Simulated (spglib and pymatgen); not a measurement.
Space group I4/mmm (No. 139); a = 4.096 Å, b = 4.096 Å, c = 18.222 Å, α = 90.00°, β = 90.00°, γ = 90.00°

| atom | site | symmetry | x | y | z |
|---|---|---|---|---|---|
| Sr | 4e | 4mm | 0.0000 | 0.0000 | 0.3283 |
| Fe | 4c | mmm. | 0.0000 | 0.5000 | 0.0000 |
| S | 4e | 4mm | 0.0000 | 0.0000 | 0.0946 |
| O | 2b | 4/mmm | 0.0000 | 0.0000 | 0.5000 |
| F | 4d | -4m2 | 0.0000 | 0.5000 | 0.2500 |

**Question.** How many optical modes are there at Γ, of which symmetry, and which show in IR and Raman spectra?

**Answer.** Point group 4/mmm, 9 atoms in the primitive cell, 27 modes. Γ = 2A1g + B1g + 3Eg + 5A2u + B2u + 6Eu. Acoustic: A2u + Eu. IR active: 4A2u + 5Eu. Raman active: 2A1g + B1g + 3Eg. Silent: B2u. (Labels as in phonopy's character tables, standard setting.)

The structure is the DFT-relaxed one (GGA, GGA+U or r2SCAN) of Materials Project entry mp-549237. Worked out with spglib and pymatgen to 0.01 Å.
